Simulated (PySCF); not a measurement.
Gas-phase reaction: TeF4 + 2 F2O ⇌ TeO2 + 4 F2

Energies from PySCF (xtb for GFN2), thermal terms from the rigid-rotor harmonic-oscillator model, ideal gas at 1 bar. † marks an energy on the PBE0/def2-TZVP geometry and frequencies; other levels use their own. MP2 freezes the core. All species are closed-shell singlets. B3LYP is the form with VWN-RPA correlation. Te: scalar-relativistic def2 core potential, no spin-orbit coupling. MP2 isn't extrapolated to the basis-set limit. Warning, point group unlike the PBE0 one: TeF4 (GFN2-xTB).

B3LYP/def2-TZVP† gives ΔH°(298 K) = 855 kJ.

**Question.** What do GFN2-xTB, PBE0/def2-SVP†, MP2/def2-SVP† give?

**Answer.** GFN2-xTB: 772 kJ; PBE0/def2-SVP†: 859 kJ; MP2/def2-SVP†: 768 kJ. For scale, ΔH°(298 K) is 855 kJ at this level, 895 kJ at ωB97M-V/def2-TZVP†, and runs from 758 to 954 kJ over the 18 levels computed.
